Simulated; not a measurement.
The Na1–H2 bond of NaH is stretched (multiplicity 1).


Correlated levels freeze the cores.

Codes used: the program with Gaussian orbitals. Each number belongs to the level named beside it.

Energies above the point at 1.882 Å (the B3LYP-D3(BJ) bond length), FCI/def2-TZVPP (kcal/mol): 3.37 at 1.694 Å; 1.06 at 2.070 Å; 43.84 at 7.528 Å.

Problem. Take the last value as the depth D of a Morse curve D(1 − e^(−a(R − R₀)))², fit a and R₀ to the two near points, and test it at 2.541 and 3.293 Å.

Solution. 
With D = 43.8, both near points (counted from the curve's value at 1.882 Å) are met by a = 1.12 Å⁻¹ and R₀ = 1.914 Å, so k = 2Da² = 110 kcal/(mol Å²). The curve then gives 11.1 and 27.0 kcal/mol; the level itself gives 11.4 and 29.7, so Morse is off by -0.3 and -2.6.

Doubts at one or more of the structures used: the program's own flag: above unrestricted (FCI/def2-TZVPP).
